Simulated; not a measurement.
# Worked example: self-consistent single point of FeSi2 (P1, 3 atoms in the cell) in the unnamed code

Method of the run: LDA (PW92), PAW files made with PBE (plane waves; the unnamed code).

Input as run:

Input for the unnamed code:
```yaml
# FeSi2
crystal:
  lattice:
    - [2.67941000, 0.00000000, 0.00000000]
    - [0.00000000, 2.67941000, 0.00000000]
    - [0.00000000, 0.00000000, 5.10487000]
  atoms:
    - { symbol: Fe, position_ang: [0.01619971, 0.02135490, 0.07722647] }
    - { symbol: Si, position_ang: [1.38514243, 1.42189590, 3.64969107] }
    - { symbol: Si, position_ang: [1.27806785, 1.23615920, 1.37795245] }
kpoints:
  mp_grid: { grid: [9, 9, 5] }
hamiltonian:
  xc: lda
  pseudopotentials: { paw: { folder: ./paw }, kind: paw }
scf:
  occupations: { method: gaussian, width: 0.1 eV }
output:
  forces: true
  eigenvalues: true
  stress: true
```

The program printed (abridged):

```
WARN basis.ecutwfc = 420 eV, the default
Pseudopotentials: kind: paw
Pseudopotential: Fe, paw, valence charge 16
Pseudopotential: Si, paw, valence charge 4
Crystal: 3 atoms, lattice volume = 36.649 Å³
Basis set: ecut = 420 eV, 741 PW (Γ)
Bands: 16, of which v1, the nominal top of the filled ones, is band 12 counted from 1 (11 counted from 0)
Symmetry: 1 space group operations
Space group: P1 (ITA 1), of the structure as read, at distance tolerance 3.3e-5 Å
k-points: 203 of 405 (time reversal used)
PAW frozen core: Fe, regenerated for the run's functional, and the local potential with it
PAW frozen core: Si, regenerated for the run's functional, and the local potential with it
Initial density: superposition of atomic densities (chi_scale 0.1, normalization cell, long waves kept (reshape's long-wave potential 0.00 eV rms))
Initial wavefunctions: pseudopotential atomic-orbital guess
Eigensolver: davidson
Functional: x = slater, c = lda
SCF iter   1: F=—  HF=-5640.549002 eV  |F-HF|=—  |Δ(HF+E_count)|=         —  Δρ=1.28e-1  dr2=1.30e1  ethr=3.10e-3  ⟨swp⟩=5.2  Hψ=17577  notcnv=0
all-band conjugate gradients solve this SCF's bands
preconditioner: auto → none
SCF iter   2: F=—  HF=-5640.182324 eV  |F-HF|=—  |Δ(HF+E_count)|=   3.67e-1  Δρ=1.37e-1  dr2=1.25e1  ethr=3.10e-3  ⟨swp⟩=2.0  Hψ=5618  notcnv=0  defer=1
SCF iter   3: F=—  HF=-5638.763202 eV  |F-HF|=—  |Δ(HF+E_count)|=    1.42e0  Δρ=2.04e-2  dr2=1.48e-1  ethr=3.10e-3  ⟨swp⟩=3.6  Hψ=7110  notcnv=0  defer=2
SCF iter   4: F=—  HF=-5638.721270 eV  |F-HF|=—  |Δ(HF+E_count)|=   4.19e-2  Δρ=8.25e-3  dr2=4.06e-2  ethr=6.18e-4  ⟨swp⟩=2.7  Hψ=6765  notcnv=0
SCF iter   5: F=—  HF=-5638.707098 eV  |F-HF|=—  |Δ(HF+E_count)|=   1.42e-2  Δρ=1.97e-3  dr2=1.00e-3  ethr=1.69e-4  ⟨swp⟩=2.0  Hψ=5456  notcnv=0
SCF iter   6: F=—  HF=-5638.707016 eV  |F-HF|=—  |Δ(HF+E_count)|=   8.20e-5  Δρ=5.27e-4  dr2=1.90e-4  ethr=4.18e-6  ⟨swp⟩=2.0  Hψ=4600  notcnv=0
SCF iter   7: F=—  HF=-5638.706986 eV  |F-HF|=—  |Δ(HF+E_count)|=   2.96e-5  Δρ=1.11e-4  dr2=3.56e-6  ethr=7.91e-7  ⟨swp⟩=2.0  Hψ=4518  notcnv=0
SCF iter   8: F=—  HF=-5638.706985 eV  |F-HF|=—  |Δ(HF+E_count)|=   1.35e-6  Δρ=2.71e-5  dr2=1.29e-7  ethr=1.48e-8  ⟨swp⟩=2.3  Hψ=4715  notcnv=0
SCF iter   9: F=-5638.706985 eV  HF=-5638.706985 eV  |F-HF|=3.02e-9  |Δ(HF+E_count)|=   5.18e-8  Δρ=5.49e-6  dr2=5.45e-9  ethr=4.17e-10  ⟨swp⟩=5.1  Hψ=14593  notcnv=0
SCF 1 converged in 9 iterations: F = -5638.706985 eV  dr2 = 5.45e-9
SCF converged after 9 iterations
Free energy (F): -5638.706985 eV
Harris-Foulkes:  -5638.706985 eV  (|F-HF|=3.02e-9)
Internal energy: -5638.702019 eV  (E = F + TS)
E sigma→0 (E₀):  -5638.704502 eV
Entropy (-TS):   -0.004966 eV (-1.655 meV/atom)
Fermi energy:    14.098140 eV
--- Per-component energies (eV) ---
  E_band       = -223.403299
  E_kinetic    = 427.264763
  E_local      = -3535.739826  (includes V_loc(G=0)·N_el)
  E_nonlocal   = 339.489233
  E_hartree    = 1561.423134
  E_xc         = -227.835559
  E_vxc        = -245.773532  (∫ρ·V_xc dr)
  E_paw        = -2292.077012  (= ΣΔE_a)
  E_vpaw       = -331.485979  (= ΣTr[D̂ρ^β])
  E_aug_tail   = -0.000859  (compensation charges beyond the density's cutoff)
  E_ewald      = -1911.796092
  E_core_change = 0.570198  (= ΣΔE_core)
  E_smearing   = -0.004966  (= −TS)
  E_closure    = -0.000000  (closes the sum)
  Σ components = -5638.706985   (vs F -5638.706985, Δ=0.00e0)
--- Forces (eV/Å), atoms counted from 1 ---
  atom   1  Fe    -0.40670261    -0.59507151    -1.56996987
  atom   2  Si    -0.09977855    -0.19014798     1.55170690
  atom   3  Si     0.50647110     0.78520231     0.01825489
  max |Σ_I F_I| component: 1.72e-5 eV/Å
--- Stress (GPa, compression-positive) ---
       -4.338104       1.082227       2.887460
        1.082227      -4.519843       4.604661
        2.887454       4.604653      -1.808179
  P = ⅓ Tr σ = -3.5554 GPa (-35.554 kbar)
  The stress holds the Pulay correction. Without it, at fixed plane waves, as pw.x and ABINIT print it: P = -3.6028 GPa
--- Band table (eV; the first three rows and the last of 203) ---
  k-point 0: bands = ["-72.1127", "-38.6609", "-38.6155", "-38.4836", "0.2014", "5.0229", "6.1956", "10.6023", "12.3757", "12.6924", "12.7627", "13.6558", "18.7148", "18.7544", "20.6632", "21.1841"]
  k-point 1: bands = ["-72.1127", "-38.6609", "-38.6155", "-38.4836", "0.4280", "3.6722", "7.7684", "10.6089", "12.2953", "12.6701", "12.7299", "13.6553", "18.8275", "18.9849", "19.0578", "20.8552"]
  k-point 2: bands = ["-72.1127", "-38.6609", "-38.6155", "-38.4836", "1.0998", "2.2042", "9.6488", "10.6197", "11.9130", "12.6245", "12.6811", "13.6545", "17.0375", "19.7240", "19.7530", "20.4978"]
  k-point 202: bands = ["-72.0980", "-38.7644", "-38.6441", "-38.4748", "4.1691", "6.6987", "7.1250", "9.5638", "10.1028", "11.6045", "12.2927", "13.2369", "14.5658", "15.9064", "17.4346", "19.5259"]
```

The run converged in 9 iterations.

The starting cell comes from a database of computed structures (which also holds hypothetical and non-ambient phases and stackings), without a prior relaxation at this level. Its atoms were displaced at random from the sites of space group no. 123. Spin polarisation is off. With a pressure of about -4 GPa the cell is away from its equilibrium volume at this level. Forces in this geometry exceed 1 eV/Å. The unnamed code's pressure includes its estimate of the finite-basis (Pulay) stress.
